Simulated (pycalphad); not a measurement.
All values are pycalphad results on the COST 507 light-alloy database (1999) (1 atm), not direct measurements. These are 1990s assessments: newer ones move some temperatures and phases. Not assessed as a whole: an extrapolation from subsystems, which can miss ternary compounds. Diffusion is slow at the low end, where real alloys seldom reach equilibrium.

**Mg-4.26Al-0.39Zn-6.05Cu (at.%): equilibrium cooling sequence**

```tsv
T (K)	phases above	phases below
850.0	LIQUID	HCP_A3 + LIQUID
797.9	HCP_A3 + LIQUID	HCP_A3 + LAVES_C15 + LIQUID
782.3	HCP_A3 + LAVES_C15 + LIQUID	HCP_A3 + LAVES_C15
596.8	HCP_A3 + LAVES_C15	HCP_A3 + LAVES_C15 + LAVES_C36
```

Changes were sought between steps of 25 K, so a narrower field can be missed.

Database names, with the compositions (at.%) that they take in these runs: LAVES_C15: Cu 39-43 Mg 33 Al 22-26 Zn 1; LAVES_C36: Cu 35-38 Mg 33 Al 27-29 Zn 2. HCP_A3 is hcp.
